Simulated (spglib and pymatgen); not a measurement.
Space group I4₁/a, origin choice 1 (No. 88); a = 5.0256 Å, b = 5.0256 Å, c = 11.2440 Å, α = 90.00°, β = 90.00°, γ = 90.00°

```
atom  site  symmetry       x       y       z
----  ----  --------  ------  ------  ------
Er      4a      -4..  0.0000  0.0000  0.0000
Cr      4b      -4..  0.0000  0.0000  0.5000
O      16f         1  0.2408  0.3538  0.0781
```

All Er atoms are moved by 0.15 Å along [111], the rest is kept.

What space group results, and how do the sites split?

Triclinic, point group 1 (order 1, from 8), Pearson symbol aP12. Geometry alone; nothing is said of energy. Sites in one of the equivalent settings:

Space group P1 (No. 1); a = 5.0256 Å, b = 5.0256 Å, c = 6.6510 Å, α = 112.20°, β = 112.20°, γ = 90.00°

| atom | site | symmetry | x | y | z |
|---|---|---|---|---|---|
| Er | 1a | 1 | 0.2500 | 0.7500 | 0.5226 |
| Er | 1a | 1 | 0.0000 | 0.0000 | 0.0226 |
| Cr | 1a | 1 | 0.7500 | 0.2500 | 0.5000 |
| Cr | 1a | 1 | 0.5000 | 0.5000 | 0.0000 |
| O | 1a | 1 | 0.6819 | 0.5873 | 0.6562 |
| O | 1a | 1 | 0.3189 | 0.4319 | 0.1562 |
| O | 1a | 1 | 0.9742 | 0.0689 | 0.6562 |
| O | 1a | 1 | 0.8373 | 0.7242 | 0.1562 |
| O | 1a | 1 | 0.5681 | 0.1627 | 0.8438 |
| O | 1a | 1 | 0.9311 | 0.3181 | 0.3438 |
| O | 1a | 1 | 0.2758 | 0.6811 | 0.8438 |
| O | 1a | 1 | 0.4127 | 0.0258 | 0.3438 |

Coordinates from mp-1101893 of the Materials Project (computed, not measured). (spglib and pymatgen; tolerance 0.01 Å.)
